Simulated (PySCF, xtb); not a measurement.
Bonds broken one at a time in the series allenyl-X. All species are isolated molecules in the gas phase. One relaxed conformer stands for each flexible species; it need not be the lowest. Strings in code marks are SMILES.

Quantity: homolytic bond dissociation enthalpy at 298 K (no spin–orbit term), in kcal/mol. Thermal and zero-point terms are GFN2-xTB rigid-rotor harmonic values (xtb).

Level 1: ωB97X-D3(BJ)/def2-TZVP // B3LYP-D3(BJ)/def2-TZVP (PySCF)
Level 2: B3LYP/6-31G* // B3LYP-D3(BJ)/def2-TZVP (PySCF)
Level 3: M06-2X/6-31G* // B3LYP-D3(BJ)/def2-TZVP (PySCF)
Level 4: PBE/6-31G* // B3LYP-D3(BJ)/def2-TZVP (PySCF)

```json
[
 {"species": "O–C bond of `C=C=COC`, giving `C=C=C[O]` and `[CH3]`", "level 1": "61.9", "level 2": "59.0", "level 3": "68.8", "level 4": "63.1"},
 {"species": "C–Si bond of `C=C=C[SiH3]`, giving `[CH]=C=C` and `[SiH3]`", "level 1": "83.1", "level 2": "75.4", "level 3": "80.8", "level 4": "77.9"},
 {"species": "C–C bond of `C=C=CCO`, giving `[CH2]O` and `[CH]=C=C`", "level 1": "77.4", "level 2": "74.5", "level 3": "82.8", "level 4": "79.2"},
 {"species": "C–C bond of `C=C=CCC`, giving `[CH2]C` and `[CH]=C=C`", "level 1": "80.0", "level 2": "76.1", "level 3": "84.4", "level 4": "81.4"},
 {"species": "C–C bond of `C#CC=C=C`, giving `[CH]=C=C` and `[C]#C`", "level 1": "120.1", "level 2": "118.2", "level 3": "120.3", "level 4": "123.1"},
 {"species": "C–C bond of `C=C=CC#N`, giving `[CH]=C=C` and `[C]#N`", "level 1": "117.2", "level 2": "113.1", "level 3": "118.8", "level 4": "115.0"},
 {"species": "B–C bond of `BC=C=C`, giving `[BH2]` and `[CH]=C=C`", "level 1": "103.3", "level 2": "101.4", "level 3": "105.8", "level 4": "105.4"},
 {"species": "C–C bond of `C=C=CC`, giving `[CH3]` and `[CH]=C=C`", "level 1": "82.1", "level 2": "79.5", "level 3": "86.5", "level 4": "85.1"}
]
```
